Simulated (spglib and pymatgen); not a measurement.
Simulated powder pattern, Co Kα, λ = 1.79026 Å (kinematic, ideal powder, no thermal factors, no anomalous dispersion; the 14 strongest lines at most, above 1 %, up to 2θ = 90°):

```
2θ (°)  I/Imax (%)
------  ----------
14.34           84
15.35           54
22.37           32
29.91           51
33.39           78
33.83           40
34.23          100
35.30           37
36.06           36
36.87           78
38.56           67
41.82           61
45.66           53
47.21           38
```

Problem. To which candidate does the pattern belong?
A. KGeBr3, Cm (No. 8), a = 7.9797 Å, b = 7.8745 Å, c = 5.5921 Å, α = γ = 90.00°, β = 91.36°
B. K5Br4Cl, I4/m (No. 87), a = b = 10.3520 Å, c = 6.5692 Å, α = β = γ = 90.00°
C. K2PrBr5, Pnma (No. 62), a = 13.4006 Å, b = 9.2280 Å, c = 8.4862 Å, α = β = γ = 90.00°
D. Pr7C3Br10, P-1 (No. 2), a = 9.1796 Å, b = 11.1170 Å, c = 13.4787 Å, α = 86.21°, β = 72.27°, γ = 66.69°

Solution. C, K2PrBr5, Pnma (No. 62), a = 13.4006 Å, b = 9.2280 Å, c = 8.4862 Å, α = β = γ = 90.00°

Other candidates: KGeBr3, DFT-relaxed, Materials Project mp-998412; Pr7C3Br10, DFT-relaxed, Materials Project mp-1202671; K5Br4Cl, DFT-relaxed, Materials Project mp-1223780.

Structure: Materials Project mp-28276, relaxed with DFT. Worked out with spglib and pymatgen to 0.01 Å.
